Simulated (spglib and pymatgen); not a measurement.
```cif
data_Lu2O2Se
_chemical_formula_sum 'Lu2 Se1 O2'
_space_group_name_H-M_alt 'P-3m1'
_space_group_IT_number 164
_space_group_name_Hall '-P 3 2"'
_cell_length_a 3.71608
_cell_length_b 3.71608
_cell_length_c 6.64684
_cell_angle_alpha 90.000
_cell_angle_beta 90.000
_cell_angle_gamma 120.000
loop_
_atom_site_label
_atom_site_type_symbol
_atom_site_symmetry_multiplicity
_atom_site_Wyckoff_symbol
_atom_site_fract_x
_atom_site_fract_y
_atom_site_fract_z
_atom_site_occupancy
Lu1 Lu 2 d 0.33333 0.66667 0.29320 1
Se1 Se 1 a 0.00000 0.00000 0.00000 1
O1 O 2 d 0.66667 0.33333 0.37490 1
```

**Question.** Decompose the zone-centre vibrations into irreducible representations and say which are IR or Raman active.

**Answer.** Point group -3m, 5 atoms in the primitive cell, 15 modes. Γ = 2A1g + 2Eg + 3A2u + 3Eu. Acoustic: A2u + Eu. IR active: 2A2u + 2Eu. Raman active: 2A1g + 2Eg. Silent: none. (Labels as in phonopy's character tables, standard setting.)

Structure: Materials Project mp-1206825, relaxed with DFT. By spglib and pymatgen, symprec 0.01 Å.
